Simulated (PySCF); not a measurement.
W(O)(S)(Cl)(SH) (ClHOS2W), SMILES [SH][W](=[O])(=[S])[Cl], multiplicity 1.

Coordinates come from a B3LYP-D3(BJ)/def2-SVP optimisation. The spin state was assumed, not searched. The structure was generated by enumeration; whether it is a known compound was not checked. The def2 effective core potentials stand for the cores of W; spin–orbit coupling is left out. Other conformers were not sampled.

Level of theory: PySCF with PBE/def2-TZVP.

Gas-phase values at a fixed geometry.

Computed frontier levels, gap, dipole moment and polarisability:
- highest occupied level: -6.88 eV
- lowest empty level: -3.97 eV
- orbital gap: 2.91 eV
- dipole moment: 2.28 D
- quadrupole, principal values (traceless, Buckingham form, about the centre of nuclear charge): -3.63, -1.99, 5.62 D·Å
- mean static polarisability: 96.6 bohr³ (14.31 Å³)
- polarisability, principal values: 77.9, 101.6, 110.2 bohr³
